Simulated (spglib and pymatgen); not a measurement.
Space group P-62m (No. 189); a = 7.269 Å, b = 7.269 Å, c = 4.226 Å, α = 90.00°, β = 90.00°, γ = 120.00°

| atom | site | symmetry | x | y | z |
|---|---|---|---|---|---|
| Pr | 3g | m2m | 0.4194 | 0.4194 | 0.5000 |
| Al | 3f | m2m | 0.0000 | 0.2257 | 0.0000 |
| Pd | 2c | -6.. | 0.3333 | 0.6667 | 0.0000 |
| Pd | 1b | -62m | 0.0000 | 0.0000 | 0.5000 |

All Pr atoms are moved by 0.15 Å along [110], the rest is kept.

Q: Which space group has the crystal after this change?

A: Orthorhombic, point group mm2 (order 4, from 12), Pearson symbol oS18. (No energy is implied.) Sites in one of the equivalent settings:

Space group Amm2 (No. 38); a = 4.2265 Å, b = 12.5901 Å, c = 7.2689 Å, α = 90.00°, β = 90.00°, γ = 90.00°

```json
[
 {"atom": "Pr", "site": "2b", "symmetry": "mm2", "x": "0.5000", "y": "0.5000", "z": "0.9400"},
 {"atom": "Pr", "site": "4e", "symmetry": "m..", "x": "0.5000", "y": "0.2903", "z": "0.3110"},
 {"atom": "Al", "site": "2a", "symmetry": "mm2", "x": "0.0000", "y": "0.0000", "z": "0.7743"},
 {"atom": "Al", "site": "4d", "symmetry": "m..", "x": "0.0000", "y": "0.1128", "z": "0.1128"},
 {"atom": "Pd", "site": "4d", "symmetry": "m..", "x": "0.0000", "y": "0.3333", "z": "0.0000"},
 {"atom": "Pd", "site": "2b", "symmetry": "mm2", "x": "0.5000", "y": "0.5000", "z": "0.5000"}
]
```

Structure: Materials Project mp-1080703, relaxed with DFT. Worked out with spglib and pymatgen to 0.01 Å.
